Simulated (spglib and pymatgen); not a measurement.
An unreduced description of a crystal follows.

```yaml
crystal:
  lattice:
    - [-0.03084, 7.41679, 10.51048]
    - [-0.03084, 0.00000, 10.51048]
    - [5.22514, -3.70840, 10.51048]
  atoms:
    - { symbol: Al, position: [0.70520, 0.68504, 0.08472] }
    - { symbol: Al, position: [0.01940, 0.42854, 0.71312] }
    - { symbol: Al, position: [0.00890, 0.07924, 0.69212] }
    - { symbol: Al, position: [0.66090, 0.26414, 0.38792] }
    - { symbol: Al, position: [0.79800, 0.17574, 0.89932] }
    - { symbol: Al, position: [0.97650, 0.63344, 0.01752] }
    - { symbol: Al, position: [0.32450, 0.81674, 0.32332] }
    - { symbol: Al, position: [0.20430, 0.68934, 0.08292] }
    - { symbol: Al, position: [0.47610, 0.63374, 0.01832] }
    - { symbol: Al, position: [0.82360, 0.82104, 0.32152] }
    - { symbol: Al, position: [0.16210, 0.26284, 0.38872] }
    - { symbol: Al, position: [0.86790, 0.24194, 0.01832] }
    - { symbol: Al, position: [0.73080, 0.33034, 0.50692] }
    - { symbol: Al, position: [0.05270, 0.87234, 0.38792] }
    - { symbol: Al, position: [0.60090, 0.96084, 0.50692] }
    - { symbol: Al, position: [0.23170, 0.33004, 0.50692] }
    - { symbol: Al, position: [0.55230, 0.87264, 0.38872] }
    - { symbol: Al, position: [0.92790, 0.54524, 0.89932] }
    - { symbol: Al, position: [0.29710, 0.17604, 0.89932] }
    - { symbol: Al, position: [0.50940, 0.07754, 0.69312] }
    - { symbol: Al, position: [0.10180, 0.95934, 0.50692] }
    - { symbol: Al, position: [0.51990, 0.42684, 0.71412] }
    - { symbol: Al, position: [0.42700, 0.54674, 0.89932] }
    - { symbol: Al, position: [0.36670, 0.24324, 0.01752] }
    - { symbol: Cr, position: [0.76440, 0.75304, 0.20312] }
    - { symbol: Mn, position: [0.26440, 0.75304, 0.20312] }
```

### Question
Determine the space group and list the independent atoms.

### Answer
Monoclinic, point group 2/m, Pearson symbol mS52; the primitive cell holds 26 atoms. Sites, in one of the equivalent choices of origin:

Space group C2/m (No. 12); a = 10.5120 Å, b = 7.4168 Å, c = 10.5105 Å, α = γ = 90.00°, β = 90.17°

```
atom  site  symmetry       x       y       z
----  ----  --------  ------  ------  ------
Mn      2d       2/m  0.0000  0.5000  0.5000
Al      8j         1  0.4076  0.3041  0.4076
Al      8j         1  0.0928  0.3049  0.0931
Al      8j         1  0.3481  0.3145  0.1525
Al      8j         1  0.1519  0.3154  0.3481
Al      4i         m  0.2445  0.0000  0.0597
Al      4i         m  0.2550  0.0000  0.4405
Al      4i         m  0.4399  0.0000  0.2560
Al      4i         m  0.0592  0.0000  0.2456
Cr      2a       2/m  0.0000  0.0000  0.0000
```

Structure: Materials Project mp-1221714, relaxed with DFT. Analysis: spglib and pymatgen, 0.01 Å.
